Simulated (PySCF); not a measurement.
Gas-phase reaction: InF3 + 2 CF = InF + C2F4

Energies from PySCF, thermal terms from the rigid-rotor harmonic-oscillator model, ideal gas at 1 bar. † marks an energy on the PBE0/def2-TZVP geometry and frequencies. MP2 and CCSD(T) freeze the core. Open shells (unrestricted): CF (multiplicity 2); the rest are closed-shell singlets. Spin-orbit splitting is ignored; it lowers the true energy and changes the entropy of CF. In: scalar-relativistic def2 core potential, no spin-orbit coupling. MP2 isn't extrapolated to the basis-set limit. CCSD(T) isn't extrapolated to the basis-set limit.

PBE0/def2-QZVP† gives ΔH°(298 K) = -685 kJ.

**Question.** What do BLYP/def2-TZVP†, MP2/def2-TZVPP†, CCSD(T)/def2-TZVPP† give?

**Answer.** BLYP/def2-TZVP†: -648 kJ; MP2/def2-TZVPP†: -671 kJ; CCSD(T)/def2-TZVPP†: -628 kJ. For scale, ΔH°(298 K) is -685 kJ at this level, -652 kJ at ωB97M-V/def2-TZVP†, and runs from -1074 to -456 kJ over the 18 levels computed.
